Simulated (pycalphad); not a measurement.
An equivalent pycalphad script:

```python
from pycalphad import Database, equilibrium, calculate, variables as v
import numpy as np
db = Database('COST507.tdb')
comps = ['AL', 'LI', 'VA']
phases = ['AL2LI3', 'AL4LI9', 'ALLI', 'BCC_A2', 'FCC_A1', 'LIQUID']
eq = equilibrium(db, comps, phases, {v.X('LI'): 0.489, v.T: np.arange(1600, 349, -25), v.P: 101325, v.N: 1}, output=['HM', 'SM'])
```

CALPHAD calculation (pycalphad, COST 507 light-alloy database (1999)), 1 atm. The data set is of 1999 and partly superseded. Amounts are mole fractions of atoms. Kinetics are ignored, which matters at the lower temperatures.

Results at three of the temperatures:

```
T = 1400.00 K, P = 101325 Pa, N = 1 mol of atoms
G = -86839 J/mol, H = 28990 J/mol, S = 82.74 J/(mol K)  (SER reference)
chemical potentials (J/mol): Al -84604, Li -89176
phase             fraction      x(Al)      x(Li)
LIQUID              1.0000     0.5110     0.4890
```

```
T = 775.00 K, P = 101325 Pa, N = 1 mol of atoms
G = -43566 J/mol, H = -6582 J/mol, S = 47.72 J/(mol K)  (SER reference)
chemical potentials (J/mol): Al -38205, Li -49169
phase             fraction      x(Al)      x(Li)
ALLI                1.0000     0.5110     0.4890
```

```
T = 700.00 K, P = 101325 Pa, N = 1 mol of atoms
G = -40105 J/mol, H = -8930 J/mol, S = 44.54 J/(mol K)  (SER reference)
chemical potentials (J/mol): Al -34081, Li -46401
phase             fraction      x(Al)      x(Li)
ALLI                1.0000     0.5110     0.4890
```

Changes of the phase set, refined by bisection:

| T (K) | phases above | phases below |
|---|---|---|
| 977.6 | liquid | ALLI + liquid |
| 973.5 | ALLI + liquid | ALLI |

Database names, with the compositions (at.%) that they take in these runs: ALLI: Al 51 Li 49.
